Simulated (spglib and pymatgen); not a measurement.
This cell was written in a non-standard basis with a shifted origin.

```
CELL_PARAMETERS angstrom
     -7.96425   -16.68064    -6.35737
     -2.68728     2.92090    -1.47655
      4.75642     2.17095    -4.36198
ATOMIC_POSITIONS crystal
  Al 0.51656 0.53459 0.01203
  Al 0.01656 0.53459 0.91139
  Al 0.14578 0.16381 0.14125
  Al 0.64578 0.16381 0.04061
  Ge 0.25399 0.27202 0.66588
  Ge 0.90835 0.42638 0.38676
  Ge 0.40835 0.42638 0.32024
  Ge 0.75399 0.27202 0.73240
  Ge 0.89285 0.41088 0.98266
  Ge 0.39285 0.41088 0.69334
  Ge 0.04660 0.06463 0.74335
  Ge 0.11574 0.63377 0.30929
  Ge 0.76949 0.28752 0.35930
  Ge 0.26949 0.28752 0.06998
  Ge 0.54660 0.06463 0.24015
  Ge 0.61574 0.63377 0.81249
  Tb 0.78537 0.80340 0.06133
  Tb 0.28537 0.80340 0.39971
  Tb 0.87697 0.89500 0.65293
  Tb 0.49593 0.01396 0.61272
  Tb 0.37697 0.89500 0.99131
  Tb 0.66641 0.68444 0.43992
  Tb 0.16641 0.68444 0.78320
  Tb 0.99593 0.01396 0.26944
```

Q: What is the symmetry of this crystal? Give space group, standard cell and sites.

A: Orthorhombic, point group mmm, Pearson symbol oP24; the primitive cell holds 24 atoms. Sites, in one of the equivalent choices of origin:

Space group Pnma (No. 62); a = 6.809 Å, b = 4.235 Å, c = 17.827 Å, α = 90.00°, β = 90.00°, γ = 90.00°

```
atom  site  symmetry       x       y       z
----  ----  --------  ------  ------  ------
Tb      4c       .m.  0.1692  0.2500  0.2042
Tb      4c       .m.  0.1716  0.2500  0.4148
Al      4c       .m.  0.0503  0.7500  0.0646
Ge      4c       .m.  0.2484  0.2500  0.0346
Ge      4c       .m.  0.1447  0.2500  0.8117
Ge      4c       .m.  0.0333  0.2500  0.6728
```

The structure is the DFT-relaxed one (GGA, GGA+U or r2SCAN) of Materials Project entry mp-571381. Worked out with spglib and pymatgen to 0.01 Å.
